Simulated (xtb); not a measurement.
C₇H₁₅Te, charge +1, singlet, from a rough starting geometry (a state made from the parent by changing its charge); GFN2-xTB in xtb.

Here is a job for xtb.
```
$ xtb mol.xyz --gfn 2 --chrg 1 --opt vtight --json

# file mol.xyz
23

C      1.87866802     1.33029873     0.13515356
C      2.04322369    -0.12326564     0.20171383
C      3.40040404    -0.64610195     0.38699554
Te     0.52033622    -1.52799783     0.19559304
C     -1.44031727    -0.35529571    -0.04876607
C     -1.40402992     0.56389910    -1.33150345
C     -2.46134959    -1.46725531    -0.31082501
C     -1.69672128     0.37573162     1.13810259
H      0.85934187     1.71839486     0.36472507
H      2.06724881     1.61082236    -1.02597715
H      2.66121364     1.94536022     0.65018283
H      3.99245462    -0.41932686    -0.48233282
H      3.89705785    -0.13625309     1.23423048
H      3.41756034    -1.64031150     0.64072248
H     -0.99780805     0.00342717    -2.22289541
H     -0.69452260     1.39351452    -1.23251319
H     -2.44999924     0.88823257    -1.59009985
H     -2.38930769    -2.16190772     0.53461726
H     -3.52504696    -1.09986750    -0.36273309
H     -2.23006620    -2.03815452    -1.24575897
H     -2.69801122     0.85628060     1.03224228
H     -1.77266855    -0.21709718     2.01191153
H     -0.93913137     1.17133536     1.37345263
```

What the program printed (banner, timings and long lists left out):

```
   ID    Z sym.   atoms
    1    6 C      1-3, 5-8
    2   52 Te     4
    3    1 H      9-23

           -------------------------------------------------
          |                Calculation Setup                |
           -------------------------------------------------

           -------------------------------------------------
          |                 G F N 2 - x T B                 |
           -------------------------------------------------

          ...................................................
          :                      SETUP                      :
          :.................................................:
          :  # basis functions                  53          :
          :  # atomic orbitals                  52          :
          :  # shells                           32          :
          :  # electrons                        48          :
          :  max. iterations                   250          :
          :  Hamiltonian                  GFN2-xTB          :
          :  restarted?                      false          :
          :  GBSA solvation                  false          :
          :  PC potential                    false          :
          :  electronic temp.          300.0000000     K    :
          :  accuracy                    1.0000000          :
          :  -> integral cutoff          0.2500000E+02      :
          :  -> integral neglect         0.1000000E-07      :
          :  -> SCF convergence          0.1000000E-05 Eh   :
          :  -> wf. convergence          0.1000000E-03 e    :
          :  Broyden damping             0.4000000          :
          :  net charge                          1          :
          :  unpaired electrons                  0          :
          ...................................................

 iter      E             dE          RMSdq      gap      omega  full diag
   1    -25.2538158 -0.252538E+02  0.401E+00    3.45       0.0  T
   2    -23.1142819  0.213953E+01  0.783E+00    2.94       1.0  T
   3    -25.4383810 -0.232410E+01  0.250E+00    2.64       1.0  T
   4    -25.5645948 -0.126214E+00  0.102E+00    2.27       1.0  T
   5    -25.5578501  0.674473E-02  0.754E-01    2.19       1.0  T
   6    -25.5673755 -0.952543E-02  0.295E-01    2.18       1.0  T
   7    -25.5684388 -0.106330E-02  0.248E-01    2.15       1.0  T
   8    -25.5684902 -0.514285E-04  0.627E-02    2.17       1.0  T
   9    -25.5685028 -0.126015E-04  0.685E-02    2.16       1.0  T
[...]
 * total energy  :   -25.2656375 Eh     change       -0.4540166E-04 Eh
 * total energy  :   -25.2656650 Eh     change       -0.2749744E-04 Eh
 * total energy  :   -25.2656802 Eh     change       -0.1521258E-04 Eh
 * total energy  :   -25.2656867 Eh     change       -0.6424916E-05 Eh
 * total energy  :   -25.2656981 Eh     change       -0.1143973E-04 Eh
 * total energy  :   -25.2657051 Eh     change       -0.6982413E-05 Eh
 * total energy  :   -25.2657076 Eh     change       -0.2455431E-05 Eh
 * total energy  :   -25.2657086 Eh     change       -0.1094945E-05 Eh
 * total energy  :   -25.2657092 Eh     change       -0.5918130E-06 Eh
 * total energy  :   -25.2657097 Eh     change       -0.4662608E-06 Eh
 * total energy  :   -25.2657099 Eh     change       -0.1804528E-06 Eh
 * total energy  :   -25.2657099 Eh     change       -0.4595446E-08 Eh
   *** GEOMETRY OPTIMIZATION CONVERGED AFTER 21 ITERATIONS ***
         :: total energy             -25.265709893453 Eh    ::
[...]
                            10 H    0.898
     2   6 C    3.932 --     4 Te   1.596     3 C    1.109     1 C    1.107
     3   6 C    3.981 --     2 C    1.109    14 H    0.959    12 H    0.920
                            13 H    0.906
     4  52 Te   2.967 --     2 C    1.596     5 C    0.868
     5   6 C    3.945 --     6 C    1.014     8 C    1.013     7 C    1.007
                             4 Te   0.868
     6   6 C    3.987 --     5 C    1.014    16 H    0.974    15 H    0.972
                            17 H    0.960
     7   6 C    3.987 --     5 C    1.007    20 H    0.968    18 H    0.967
                            19 H    0.963
     8   6 C    3.988 --     5 C    1.013    22 H    0.973    23 H    0.971
                            21 H    0.960
     9   1 H    0.990 --     1 C    0.946
    10   1 H    0.983 --     1 C    0.898
    11   1 H    0.988 --     1 C    0.954
    12   1 H    0.982 --     3 C    0.920
    13   1 H    0.981 --     3 C    0.906
    14   1 H    0.990 --     3 C    0.959
    15   1 H    0.995 --     6 C    0.972
    16   1 H    0.996 --     6 C    0.974
    17   1 H    0.992 --     6 C    0.960
    18   1 H    0.995 --     7 C    0.967
    19   1 H    0.988 --     7 C    0.963
    20   1 H    0.995 --     7 C    0.968
    21   1 H    0.992 --     8 C    0.960
    22   1 H    0.995 --     8 C    0.973
    23   1 H    0.997 --     8 C    0.971
 ---------------------------------------------------------------------------

Topologies differ in total number of bonds
Writing topology from bond orders to xtbtopo.mol

molecular dipole:
                 x           y           z       tot (Debye)
 q only:        1.440      -0.093       0.098
   full:        1.363      -0.350       0.109       3.588
molecular quadrupole (traceless):
                xx          xy          yy          xz          yz          zz
 q only:       18.329       1.768      -6.875       2.707      -0.599     -11.455
  q+dip:       17.535       2.180      -5.722       2.600      -0.759     -11.813
   full:       16.981       2.391      -5.799       2.471      -0.691     -11.181

optimized geometry written to: xtbopt.xyz

           -------------------------------------------------
          | TOTAL ENERGY              -25.265709893453 Eh   |
          | GRADIENT NORM               0.000197495472 Eh/α |
          | HOMO-LUMO GAP               2.291750056249 eV   |
           -------------------------------------------------
```
